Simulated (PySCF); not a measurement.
Gas-phase reaction: 2 InCl + Br₂ ⇌ 2 InBr + 2 Cl

Method: PySCF energies plus ideal-gas RRHO corrections (1 bar). † marks an energy on the PBE0/def2-TZVP geometry and frequencies. MP2 freezes the core. Open shells (unrestricted): Cl (multiplicity 2, electronic degeneracy 6); the rest are closed-shell singlets. Spin-orbit splitting is ignored; it lowers the true energy and changes the entropy of Cl. In: scalar-relativistic def2 core potential, no spin-orbit coupling. Br: all electrons, no relativistic terms. MP2 isn't extrapolated to the basis-set limit; its ΔH°(298 K) is 225.0 kJ in def2-SVP and 288.3 kJ in def2-TZVPP. The harmonic model lacks anharmonicity and excited electronic states, which grow with temperature; levels with a mode under 35 cm⁻¹ are left out.

```csv
level,"ΔE electronic, kJ","ΔH°(298 K), kJ","ΔS°(298 K), J/K","ΔG°(1200 K), kJ"
HF/def2-TZVP†,123,123,114,-18
M06-2X/def2-TZVP†,291,291,114,149
MP2/def2-TZVPP†,288,288,114,147
r2SCAN/def2-TZVP†,295,295,114,154
LDA/def2-TZVP†,388,388,114,246
```
ΔH° is lowest at HF/def2-TZVP† and highest at LDA/def2-TZVP†. No reference value is set beside these.
